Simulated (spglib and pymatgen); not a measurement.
Space group P4/mmm (No. 123); a = b = 4.7544 Å, c = 9.4337 Å, α = β = γ = 90.00°

| atom | site | symmetry | x | y | z |
|---|---|---|---|---|---|
| La | 1b | 4/mmm | 0.0000 | 0.0000 | 0.5000 |
| Ce | 1a | 4/mmm | 0.0000 | 0.0000 | 0.0000 |
| In | 1c | 4/mmm | 0.5000 | 0.5000 | 0.0000 |
| In | 1d | 4/mmm | 0.5000 | 0.5000 | 0.5000 |
| In | 4i | 2mm. | 0.0000 | 0.5000 | 0.2462 |

Which lines does a powder of this crystal give with Cu Kα radiation (λ = 1.54184 Å)?

Simulated powder pattern, Cu Kα, λ = 1.54184 Å (kinematic, ideal powder, no thermal factors, no anomalous dispersion; the 30 strongest lines at most, above 1 %, up to 2θ = 90°):

```json
[
 {"2θ (°)": "32.71", "I/Imax (%)": "100", "hkl": "(112)"},
 {"2θ (°)": "37.85", "I/Imax (%)": "34", "hkl": "(200)"},
 {"2θ (°)": "38.16", "I/Imax (%)": "16", "hkl": "(004)"},
 {"2θ (°)": "54.60", "I/Imax (%)": "11", "hkl": "(220)"},
 {"2θ (°)": "54.83", "I/Imax (%)": "22", "hkl": "(204)"},
 {"2θ (°)": "65.12", "I/Imax (%)": "26", "hkl": "(312)"},
 {"2θ (°)": "65.54", "I/Imax (%)": "13", "hkl": "(116)"},
 {"2θ (°)": "68.55", "I/Imax (%)": "11", "hkl": "(224)"},
 {"2θ (°)": "80.87", "I/Imax (%)": "3.5", "hkl": "(400)"},
 {"2θ (°)": "81.65", "I/Imax (%)": "1.7", "hkl": "(008)"},
 {"2θ (°)": "90.00", "I/Imax (%)": "5.6", "hkl": "(332)"}
]
```

The structure is the DFT-relaxed one (GGA, GGA+U or r2SCAN) of Materials Project entry mp-1223179. Worked out with spglib and pymatgen to 0.01 Å.
